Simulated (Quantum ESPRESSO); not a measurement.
Field gradients of Tl(BH)$_{6}$ from PBE PAW (JTH datasets; density from pw.x of a modified build of Quantum ESPRESSO, gradients reconstructed from it by a script), 30 Ha, k-mesh 4×4×4 through Γ:

```
CELL_PARAMETERS angstrom
      0.00000     5.22479     5.38473
      5.38473     0.00000     5.38473
      5.38473     5.22479     0.00000
ATOMIC_POSITIONS crystal
  Tl 0.75000 0.75000 0.75000
  Tl 0.25000 0.25000 0.25000
  B  0.21556 0.94834 0.78444
  B  0.78444 0.05166 0.21556
  B  0.94834 0.21556 0.05166
  B  0.05166 0.78444 0.94834
  B  0.77995 0.22005 0.94410
  B  0.22005 0.77995 0.05590
  B  0.05590 0.94410 0.22005
  B  0.94410 0.05590 0.77995
  B  0.95091 0.78187 0.21813
  B  0.04909 0.21813 0.78187
  B  0.21813 0.04909 0.95091
  B  0.78187 0.95091 0.04909
  H  0.90962 0.36899 0.09038
  H  0.09038 0.63101 0.90962
  H  0.36899 0.90962 0.63101
  H  0.63101 0.09038 0.36899
  H  0.09731 0.90269 0.37632
  H  0.90269 0.09731 0.62368
  H  0.62368 0.37632 0.90269
  H  0.37632 0.62368 0.09731
  H  0.37282 0.08672 0.91328
  H  0.62718 0.91328 0.08672
  H  0.91328 0.62718 0.37282
  H  0.08672 0.37282 0.62718
```
The cell was made here from a computed Materials Project entry: strained by -2 % along the cube axis and by +1 % across it, atoms relaxed (PBE without dispersion, pw.x of Quantum ESPRESSO, symmetry kept). The parent is Tl(BH)6 in Fm-3; whether this form has been observed was not checked. Stability against distortions was not tested.

Vzz is the sum of three terms, each taken along its main axis: the smooth valence density, the ions (nucleus and frozen core) with the augmentation charges of all other spheres, and the all-electron minus smooth density in the atom's own sphere. The split hangs on the datasets.  Cores are frozen. Against all-electron runs on small test molecules, this scheme's |Vzz| missed by +19 % on B, −3 to +1 % on H. Tl had no test against all-electron runs. Spin–orbit coupling is left out, a limit on Tl.

| site | smooth valence density | ions and other spheres | own sphere | Vzz (a.u.) |
|---|---|---|---|---|
| Tl (atoms 1, 2) | 0.003 | -0.003 | (withheld) | (withheld) |
| B1 (atoms 3, 4, 5, 6) | -0.242 | 0.197 | (withheld) | (withheld) |
| B2 (atoms 7, 8, 9, 10) | -0.247 | 0.198 | (withheld) | (withheld) |
| B3 (atoms 11, 12, 13, 14) | -0.248 | 0.199 | (withheld) | (withheld) |
| H1 (atoms 15, 16, 17, 18) | -0.459 | 0.653 | (withheld) | (withheld) |
| H2 (atoms 19, 20, 21, 22) | -0.465 | 0.660 | (withheld) | (withheld) |
| H3 (atoms 23, 24, 25, 26) | -0.472 | 0.667 | (withheld) | (withheld) |

Some entries are withheld; supply them.


- Tl (atoms 1, 2), own sphere: -0.072
- Tl (atoms 1, 2), Vzz (a.u.): -0.072
- B1 (atoms 3, 4, 5, 6), own sphere: -0.047
- B1 (atoms 3, 4, 5, 6), Vzz (a.u.): -0.092
- B2 (atoms 7, 8, 9, 10), own sphere: -0.050
- B2 (atoms 7, 8, 9, 10), Vzz (a.u.): -0.099
- B3 (atoms 11, 12, 13, 14), own sphere: -0.050
- B3 (atoms 11, 12, 13, 14), Vzz (a.u.): -0.098
- H1 (atoms 15, 16, 17, 18), own sphere: -0.001
- H1 (atoms 15, 16, 17, 18), Vzz (a.u.): 0.193
- H2 (atoms 19, 20, 21, 22), own sphere: -0.001
- H2 (atoms 19, 20, 21, 22), Vzz (a.u.): 0.193
- H3 (atoms 23, 24, 25, 26), own sphere: -0.001
- H3 (atoms 23, 24, 25, 26), Vzz (a.u.): 0.194
